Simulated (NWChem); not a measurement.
# C2H5FSi; SMILES C=C(F)[SiH3]

Computed with NWChem. The geometry was optimised at PBE0/def2-SVP. Ions are spin-unrestricted doublets at the neutral geometry; other ion states weren't tried.

For level PBE0/def2-SVP:

- vertical ionisation energy, ΔSCF (eV): 9.98
- −ε(HOMO) (eV): 7.68

Estimate the same quantities for level PBE/def2-SVP.

The vertical ionisation energy, ΔSCF (eV) comes out as 9.78 and the −ε(HOMO) (eV) is 6.39.
